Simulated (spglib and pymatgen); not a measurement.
Sr₂Zn₃Cd: a form to analyse

Space group Cm (No. 8); a = 11.0882 Å, b = 4.8440 Å, c = 7.8410 Å, α = 90.00°, β = 134.96°, γ = 90.00°

```json
[
 {"atom": "Sr", "site": "2a", "symmetry": "m", "x": "0.2482", "y": "0.0000", "z": "0.6950"},
 {"atom": "Sr", "site": "2a", "symmetry": "m", "x": "0.2498", "y": "0.5000", "z": "0.3017"},
 {"atom": "Zn", "site": "2a", "symmetry": "m", "x": "0.0750", "y": "0.5000", "z": "0.7495"},
 {"atom": "Zn", "site": "2a", "symmetry": "m", "x": "0.4335", "y": "0.5000", "z": "0.0854"},
 {"atom": "Zn", "site": "2a", "symmetry": "m", "x": "0.0595", "y": "0.0000", "z": "0.8967"},
 {"atom": "Cd", "site": "2a", "symmetry": "m", "x": "0.4340", "y": "0.0000", "z": "0.2717"}
]
```

Q: Which reflections appear in the electron diffraction pattern down [110]?

A: one of each Friedel pair, out to 0.67 1/Å (kinematic intensities, thin crystal, no double diffraction; above 0.5 % of the strongest):

```json
[
 {"hkl": "001", "g (1/Å)": "0.180", "d (Å)": "5.548", "I (%)": "3.3"},
 {"hkl": "1 -1 0", "g (1/Å)": "0.243", "d (Å)": "4.122", "I (%)": "2.1"},
 {"hkl": "1 -1 -1", "g (1/Å)": "0.243", "d (Å)": "4.121", "I (%)": "6.3"},
 {"hkl": "1 -1 1", "g (1/Å)": "0.352", "d (Å)": "2.842", "I (%)": "95"},
 {"hkl": "1 -1 -2", "g (1/Å)": "0.352", "d (Å)": "2.841", "I (%)": "96"},
 {"hkl": "002", "g (1/Å)": "0.360", "d (Å)": "2.774", "I (%)": "100"},
 {"hkl": "2 -2 -1", "g (1/Å)": "0.451", "d (Å)": "2.219", "I (%)": "3.8"},
 {"hkl": "2 -2 0", "g (1/Å)": "0.485", "d (Å)": "2.061", "I (%)": "1.2"},
 {"hkl": "2 -2 -2", "g (1/Å)": "0.485", "d (Å)": "2.061", "I (%)": "1.3"},
 {"hkl": "1 -1 2", "g (1/Å)": "0.504", "d (Å)": "1.985", "I (%)": "18"},
 {"hkl": "1 -1 -3", "g (1/Å)": "0.504", "d (Å)": "1.985", "I (%)": "6.7"},
 {"hkl": "003", "g (1/Å)": "0.541", "d (Å)": "1.849", "I (%)": "21"},
 {"hkl": "2 -2 1", "g (1/Å)": "0.577", "d (Å)": "1.733", "I (%)": "65"},
 {"hkl": "2 -2 -3", "g (1/Å)": "0.577", "d (Å)": "1.733", "I (%)": "7.4"},
 {"hkl": "1 -1 3", "g (1/Å)": "0.670", "d (Å)": "1.493", "I (%)": "1.7"},
 {"hkl": "1 -1 -4", "g (1/Å)": "0.670", "d (Å)": "1.493", "I (%)": "84"}
]
```

The structure is the DFT-relaxed one (GGA, GGA+U or r2SCAN) of Materials Project entry mp-1218414. (spglib and pymatgen; tolerance 0.01 Å.)
